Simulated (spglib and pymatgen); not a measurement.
## Ge3Mo5: a form to analyse

Space group I4/mcm (No. 140); a = 9.8485 Å, b = 9.8485 Å, c = 4.9637 Å, α = 90.00°, β = 90.00°, γ = 90.00°

```tsv
atom	site	symmetry	x	y	z
Ge	4a	422	0.0000	0.0000	0.2500
Ge	8h	m.2m	0.1680	0.3320	0.0000
Mo	16k	m..	0.2298	0.0773	0.0000
Mo	4b	-42m	0.0000	0.5000	0.2500
```

Problem. List the spots of the zero-order Laue zone for the beam along [111].

Solution. one of each Friedel pair, out to 0.61 1/Å (kinematic intensities, thin crystal, no double diffraction; above 0.5 % of the strongest):

```csv
hkl,g (1/Å),d (Å),I (%)
1 -1 0,0.144,6.964,1.0
2 -1 -1,0.304,3.294,1.5
1 -2 1,0.304,3.294,1.5
3 -2 -1,0.418,2.393,42
2 -3 1,0.418,2.393,42
1 1 -2,0.428,2.338,1.4
3 -3 0,0.431,2.321,36
2 0 -2,0.451,2.216,100
0 2 -2,0.451,2.216,100
3 -1 -2,0.515,1.941,0.9
1 -3 2,0.515,1.941,0.9
4 -3 -1,0.546,1.831,4.1
3 -4 1,0.546,1.831,4.1
4 -4 0,0.574,1.741,3.5
4 -2 -2,0.607,1.647,0.5
2 -4 2,0.607,1.647,0.5
```

Structure: Materials Project mp-17094, relaxed with DFT. By spglib and pymatgen, symprec 0.01 Å.
